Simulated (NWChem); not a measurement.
Isomers of C₂H₄BFO₂, each optimised at B3LYP/6-31G* with NWChem, gas phase unless a solvent is named. Flexible species stand in one conformer each, which need not be the lowest. Pople sets run with spherical d functions. Relative energies count from the lowest isomer at each level and are electronic, without zero-point energy, on those geometries. Shieldings are non-relativistic GIAO values without spin-orbit effects.

A: CC(=O)OBF
B: CC(=O)B(F)O
C: FB(CO)C=O

```tsv
quantity	A	B	C
relative energy, B3LYP/6-31G* (kcal/mol)	0.0	3.3	___
relative energy, r2SCAN/def2-TZVP (kcal/mol)	0.3	0.0	___
dipole (D), B3LYP/6-31G*	2.62	1.49	___
orbital gap (eV), B3LYP/6-31G*	7.09	5.12	___
11B shift against boron trifluoride, PBE0/pcSseg-1 (ppm)	12.8	4.6	___
```

Question: Some entries are withheld; supply them.

Answer: 
- relative energy, B3LYP/6-31G* (kcal/mol), C: 63.8
- relative energy, r2SCAN/def2-TZVP (kcal/mol), C: 60.9
- dipole (D), B3LYP/6-31G*, C: 1.05
- orbital gap (eV), B3LYP/6-31G*, C: 4.32
- 11B shift against boron trifluoride, PBE0/pcSseg-1 (ppm), C: 24.9
